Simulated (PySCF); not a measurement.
Gas-phase reaction: BF₃ + 3 HF + NF₃ = BF₃.NH₃ + 6 F

Method: PySCF energies (xtb for GFN2) plus ideal-gas RRHO corrections (1 bar). † marks an energy on the PBE0/def2-TZVP geometry and frequencies; other levels use their own. CCSD(T) freezes the core. 6-31G* has spherical d functions here. Open shells (unrestricted): F (multiplicity 2, electronic degeneracy 6); the rest are closed-shell singlets. GFN2 has no spin-polarisation term. Spin-orbit splitting is ignored; it lowers the true energy and changes the entropy of F. B3LYP is the form with VWN-RPA correlation. Adducts (BF₃.NH₃) have no counterpoise correction, and HF, PBE, BLYP, B3LYP and PBE0 lack dispersion. BF₃.NH₃: computed as isolated molecules; such fragments, hydroxides, amides, oligomers or adducts are transient or little studied in the gas. CCSD(T) isn't extrapolated to the basis-set limit; its ΔH°(298 K) is 1095.4 kJ in def2-SVP and 1233.4 kJ in def2-TZVPP. The harmonic model lacks anharmonicity and excited electronic states, which grow with temperature; levels with a mode under 35 cm⁻¹ are left out. Internal rotation in BF₃.NH₃ is treated as a harmonic vibration of one conformer, which makes the entropy rough.

| level | ΔE electronic, kJ | ΔH°(298 K), kJ | ΔS°(298 K), J/K | ΔG°(1200 K), kJ |
|---|---|---|---|---|
| B3LYP/6-31G* | 1184 | 1196 | 228 | 907 |
| CCSD(T)/def2-SVP† | 1088 | 1095 | 229 | 804 |
| CCSD(T)/def2-TZVPP† | 1226 | 1233 | 229 | 942 |
| GFN2-xTB | 1156 | 1166 | 233 | 870 |
| HF/6-31G* | 368 | 374 | 230 | 80 |
| HF/def2-TZVP† | 452 | 460 | 229 | 169 |
| M06-2X/def2-TZVP† | 1254 | 1261 | 229 | 970 |
| PBE/def2-SVP | 1400 | 1409 | 231 | 1116 |
| PBE/def2-TZVP† | 1430 | 1437 | 229 | 1146 |
| PBE0/def2-SVP† | 1198 | 1205 | 229 | 914 |
| PBE0/def2-TZVP | 1244 | 1251 | 229 | 960 |
ΔH° is lowest at HF/6-31G* and highest at PBE/def2-TZVP†. No reference value is set beside these.
